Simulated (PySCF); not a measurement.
Gas-phase reaction: Ge2H6 + 5 Br2 ⇌ 2 GeBr2 + 6 HBr

Energies from PySCF, thermal terms from the rigid-rotor harmonic-oscillator model, ideal gas at 1 bar. † marks an energy on the PBE0/def2-TZVP geometry and frequencies; other levels use their own. MP2 freezes the core. 6-31G* has spherical d functions here. All species are closed-shell singlets. Br, Ge: all electrons, no relativistic terms. MP2 isn't extrapolated to the basis-set limit.

PBE0/def2-SVP† gives ΔH°(298 K) = -683 kJ.

What do MP2/def2-TZVPP†, HF/6-31G*, ωB97M-V/def2-TZVP† give?

MP2/def2-TZVPP†: -710 kJ; HF/6-31G*: -696 kJ; ωB97M-V/def2-TZVP†: -667 kJ. For scale, ΔH°(298 K) is -683 kJ at this level, -667 kJ at ωB97M-V/def2-TZVP†, and runs from -748 to -608 kJ over the 19 levels computed.
